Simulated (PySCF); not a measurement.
Gas-phase reaction: (H₂SiO)₃ + 3 H₃SiSiCl₃ → 3 SiCl₃OH + 2 c-Si₃H₆

Energies from PySCF (xtb for GFN2), thermal terms from the rigid-rotor harmonic-oscillator model, ideal gas at 1 bar. † marks an energy on the PBE0/def2-TZVP geometry and frequencies; other levels use their own. CCSD(T) freezes the core. All species are closed-shell singlets. (H₂SiO)₃, H₃SiSiCl₃, SiCl₃OH, c-Si₃H₆: computed as isolated molecules; such fragments, hydroxides, amides, oligomers or adducts are transient or little studied in the gas. CCSD(T) isn't extrapolated to the basis-set limit.

| level | ΔH°(298 K), kJ |
|---|---|
| CCSD(T)/def2-SVP† | 537 |
| GFN2-xTB | ? |
| PBE/def2-SVP | 464 |
| LDA/def2-TZVP† | 501 |
| ωB97M-V/def2-TZVP† | ? |

Task: Complete the blanks.

Result: 
- GFN2-xTB, ΔH°(298 K), kJ: 1092
- ωB97M-V/def2-TZVP†, ΔH°(298 K), kJ: 586
